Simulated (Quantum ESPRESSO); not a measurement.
```
CELL_PARAMETERS angstrom
      0.00000     6.14457     6.14457
      6.14457     0.00000     6.14457
      6.14457     6.14457     0.00000
ATOMIC_POSITIONS crystal
  K  0.75000 0.75000 0.75000
  K  0.25000 0.25000 0.25000
  Na 0.50000 0.50000 0.50000
  Y  0.00000 0.00000 0.00000
  I  0.75457 0.24543 0.24543
  I  0.24543 0.75457 0.75457
  I  0.24543 0.75457 0.24543
  I  0.75457 0.24543 0.75457
  I  0.24543 0.24543 0.75457
  I  0.75457 0.75457 0.24543
```
The cell comes from the Materials Project (a computed structure). It is K2NaYI6 in Fm-3m; whether this form has been observed was not checked. Stability against distortions was not tested. The run has no spin polarisation.

A lattice sum over point charges, one formal value an element (K +1, Na +1, Y +3, I -1), with no Sternheimer factor, costs far less than a self-consistent run. Taken along the main axis of each site's self-consistent tensor, it gives:

```csv
site,"V along that axis, point charges (a.u.)"
"I (atoms 5, 6, 7, 8, 9, 10)",0.029
```

How do the values of the PAW reconstruction of the field gradient on a scalar-relativistic PBE ground state (a modified build of Quantum ESPRESSO, JTH datasets) compare?


```json
[
 {"site": "I", "Vzz, PAW (a.u.)": "1.625", "PAW over point charges": "57"}
]
```
  Cores are frozen. I had no test against all-electron runs. Spin–orbit coupling is left out, a limit on I.
